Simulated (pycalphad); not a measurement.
An equivalent pycalphad script:

```python
from pycalphad import Database, equilibrium, calculate, variables as v
import numpy as np
db = Database('COST507.tdb')
comps = ['W', 'AL', 'VA']
phases = ['AL12W', 'AL2W', 'AL4W', 'AL5W', 'AL77W23', 'AL7W3', 'BCC_A2', 'FCC_A1', 'LIQUID']
eq = equilibrium(db, comps, phases, {v.X('AL'): 0.225, v.T: np.arange(3050, 499, -100), v.P: 101325, v.N: 1}, output=['HM', 'SM'])
```

Computed with pycalphad from the COST 507 light-alloy database (1999), at 1 atm. No gas phase is included, though pure Al would boil below 3050 K. The database dates from 1999; later assessments differ in places, in temperatures and in the compounds included. Amounts are mole fractions of atoms. Kinetics are ignored, which matters at the lower temperatures.

Results at three of the temperatures:

```
T = 2750.00 K, P = 101325 Pa, N = 1 mol of atoms
G = -193118 J/mol, H = 76946 J/mol, S = 98.21 J/(mol K)  (SER reference)
chemical potentials (J/mol): W -188318, Al -209653
phase             fraction       x(W)      x(Al)
BCC_A2              0.7044     0.9471     0.0529
LIQUID              0.2956     0.3650     0.6350
```

```
T = 2550.00 K, P = 101325 Pa, N = 1 mol of atoms
G = -173768 J/mol, H = 69240 J/mol, S = 95.30 J/(mol K)  (SER reference)
chemical potentials (J/mol): W -169629, Al -188021
phase             fraction       x(W)      x(Al)
BCC_A2              0.7298     0.9409     0.0591
LIQUID              0.2702     0.3269     0.6731
```

```
T = 1650.00 K, P = 101325 Pa, N = 1 mol of atoms
G = -94451 J/mol, H = 37658 J/mol, S = 80.07 J/(mol K)  (SER reference)
chemical potentials (J/mol): W -93107, Al -99082
phase             fraction       x(W)      x(Al)
BCC_A2              0.8385     0.8601     0.1399
AL2W                0.1615     0.3333     0.6667
```

Changes of the phase set, refined by bisection:

| T (K) | phases above | phases below |
|---|---|---|
| 1925.6 | BCC_A2 + LIQUID | AL2W + BCC_A2 |
| 1602.6 | AL2W + BCC_A2 | AL7W3 + BCC_A2 |
| 1580.0 | AL7W3 + BCC_A2 | AL77W23 + BCC_A2 |
| 1571.0 | AL77W23 + BCC_A2 | AL4W + BCC_A2 |

Database names, with the compositions (at.%) that they take in these runs: AL2W: Al 67 W 33; AL4W: Al 80 W 20. BCC_A2 is bcc.
